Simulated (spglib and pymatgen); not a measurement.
## NbRh$_{3}$ in P6₃/mmc

Space group P6₃/mmc (No. 194); a = b = 5.494 Å, c = 13.400 Å, α = β = 90.00°, γ = 120.00°

```tsv
atom	site	symmetry	x	y	z
Nb	2b	-6m2	0.0000	0.0000	0.2500
Nb	4f	3m.	0.3333	0.6667	0.0891
Rh	6h	mm2	0.5046	0.0092	0.2500
Rh	12k	.m.	0.3320	0.1660	0.0825
```

In the conventional cell, repeated periodically, the Nb atom at (0.3333, 0.6667, 0.0891) of the first cell is removed; no atom relaxes.

Q: What space group results, and how do the sites split?

A: Trigonal, point group 3m (order 6, from 24), Pearson symbol hP23. Geometry alone; nothing is said of energy. Sites in one of the equivalent settings:

Space group P3m1 (No. 156); a = 5.494 Å, b = 5.494 Å, c = 13.400 Å, α = 90.00°, β = 90.00°, γ = 120.00°

| atom | site | symmetry | x | y | z |
|---|---|---|---|---|---|
| Nb | 1a | 3m. | 0.0000 | 0.0000 | 0.2500 |
| Nb | 1a | 3m. | 0.0000 | 0.0000 | 0.7500 |
| Nb | 1b | 3m. | 0.3333 | 0.6667 | 0.4109 |
| Nb | 1c | 3m. | 0.6667 | 0.3333 | 0.5891 |
| Nb | 1c | 3m. | 0.6667 | 0.3333 | 0.9109 |
| Rh | 3d | .m. | 0.5046 | 0.0092 | 0.2500 |
| Rh | 3d | .m. | 0.0092 | 0.5046 | 0.7500 |
| Rh | 3d | .m. | 0.1660 | 0.3320 | 0.9175 |
| Rh | 3d | .m. | 0.3320 | 0.1660 | 0.0825 |
| Rh | 3d | .m. | 0.3320 | 0.1660 | 0.4175 |
| Rh | 3d | .m. | 0.1660 | 0.3320 | 0.5825 |

Structure: Materials Project mp-1191559, relaxed with DFT. By spglib and pymatgen, symprec 0.01 Å.
